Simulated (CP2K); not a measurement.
Checking a run of CP2K on ZnF2 (P4_2/mnm, 6 atoms in the cell). The aim is a self-consistent single point with DFT PBE, GPW, DZVP-MOLOPT-SR-GTH basis, GTH-PBE potentials (GTH_POTENTIALS).

Cell that was meant: a = 4.7551 Å, b = 4.7551 Å, c = 3.1677 Å, α = 90.00°, β = 90.00°, γ = 90.00°.

Part of the input:

```
      REL_CUTOFF 50
      NGRIDS 5
    &END MGRID
    &POISSON
      PERIODIC NONE
      POISSON_SOLVER MT
    &END POISSON
    &SCF
      SCF_GUESS ATOMIC
      EPS_SCF 1E-6
```

Output, abridged:

```
 GLOBAL| Method name                                                        CP2K
   [... lines left out ...]
 *** sections &CELL and &POISSON do not match                             ***

 Extrapolation method: initial_guess

 Number of electrons:                                                         52
 Number of occupied orbitals:                                                 26
 Number of molecular orbitals:                                                35

 Number of orbital functions:                                                102
 Number of independent orbital functions:                                    102
 SCF WAVEFUNCTION OPTIMIZATION

  Step     Update method      Time    Convergence         Total energy    Change
     1 NoMix/Diag. 0.20E+00      -     1.66868316      -219.1884847621 -2.19E+02
     2 Broy./Diag. 0.20E+00      -     0.02122091      -216.0248654059  3.16E+00
     3 Broy./Diag. 0.20E+00      -     0.04289994      -218.0215613233 -2.00E+00
     4 Broy./Diag. 0.20E+00      -     0.01339724      -219.3576732698 -1.34E+00
     5 Broy./Diag. 0.20E+00      -     0.01178918      -219.0670029882  2.91E-01
     6 Broy./Diag. 0.20E+00      -     0.00157252      -219.1749278314 -1.08E-01
   [... 3 lines left out ...]
    10 Broy./Diag. 0.20E+00      -     0.00017615      -219.1578739213 -1.11E-04
    11 Broy./Diag. 0.20E+00      -     0.00000956      -219.1557994190  2.07E-03
    12 Broy./Diag. 0.20E+00      -     0.00001935      -219.1556236436  1.76E-04
    13 Broy./Diag. 0.20E+00      -     0.00000092      -219.1556172388  6.40E-06
  *** SCF run converged in    13 steps ***

  Overlap energy of the core charge distribution:               0.00000000060723
  Self energy of the core charge distribution:               -416.55031918528852
  Core Hamiltonian energy:                                    122.51395531339071
  Hartree energy:                                             111.49535306039925
  Exchange-correlation energy:                                -36.61460642794168

  Total energy:                                              -219.15561723883306

 ENERGY| Total FORCE_EVAL ( QS ) energy [hartree]           -219.155622830802145

 FORCES| Atomic forces [hartree/bohr]
 FORCES|   Atom     x               y               z               |f|
   [... lines left out ...]
 STRESS|                        x                   y                   z
 STRESS|      x       -2.27521617305E+07  -1.63135333218E-02   1.02148216631E-03
 STRESS|      y       -1.63135333218E-02  -2.27521617305E+07   1.01459600843E-03
 STRESS|      z        1.02148216631E-03   1.01459600843E-03  -2.29073079277E+07
 STRESS| 1/3 Trace                                            -2.28038771296E+07
```

Question: Is anything amiss in this input, and did it matter?

Answer: The run is not sound. The fault is a Poisson solver that does not fit the cell's periodicity. The periodicity of the electrostatics has to match that of the cell. To fix it, match the two. The run converged in 13 iterations without an error; against the sound input the free energy drops by 4.28 eV/atom, the pressure goes from 3.06 to -2280 GPa, the largest force goes from 0.301 to 1.466 eV/Å and the gap on the mesh goes from 3.476 to 3.099 eV. The full log also holds: “WARNING in pw_env_methods.F:755 :: The selected periodicities in the  sections &CELL and &POISSON do not match”.

The sound input it was made from differs as follows (other fixes are possible):
```diff
-    &POISSON
-      PERIODIC NONE
-      POISSON_SOLVER MT
-    &END POISSON
```

With that input, the run converged in 16 iterations: free energy E − TS -5937.8236 eV; top of the valence band (on the code's own zero) 0.68 eV; gap on the k-point mesh 3.48 eV; pressure 3.06 GPa; largest force (vector length) 0.301 eV/Å (DFT PBE, GPW, DZVP-MOLOPT-SR-GTH basis, GTH-PBE potentials (GTH_POTENTIALS)).

On the sound input: the starting cell comes from a database of computed structures (which also holds hypothetical and non-ambient phases and stackings), without a prior relaxation at this level. Its lattice was rescaled by a random factor within 2.5 % of one. Values carry the incompleteness of an atom-centred basis. With a pressure of about 3 GPa the cell is away from its equilibrium volume at this level.
